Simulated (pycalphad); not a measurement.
## Phase fractions of Al-21.6Ta (at.%)

Computed with pycalphad from the COST 507 light-alloy database (1999), at 1 atm. The database dates from 1999; later assessments differ in places, in temperatures and in the compounds included. Amounts are mole fractions of atoms. Kinetics are ignored, which matters at the lower temperatures.

```csv
T (K),AL3M_D022,liquid,fcc
1850,0.685,0.315,-
1800,0.774,0.226,-
1750,0.810,0.190,-
1700,0.829,0.171,-
1650,0.840,0.160,-
1600,0.848,0.152,-
1550,0.852,0.148,-
1500,0.856,0.144,-
1450,0.858,0.142,-
1400,0.860,0.140,-
1350,0.861,0.139,-
1300,0.862,0.138,-
1250,0.863,0.137,-
1200,0.863,0.137,-
1150,0.863,0.137,-
1100,0.864,0.136,-
1050,0.864,0.136,-
1000,0.864,0.136,-
950,0.864,0.136,-
900,0.864,-,0.136
850,0.864,-,0.136
800,0.864,-,0.136
750,0.864,-,0.136
700,0.864,-,0.136
650,0.864,-,0.136
600,0.864,-,0.136
550,0.864,-,0.136
500,0.864,-,0.136
```

Database names, with the compositions (at.%) that they take in these runs: AL3M_D022: Al 75 Ta 25.
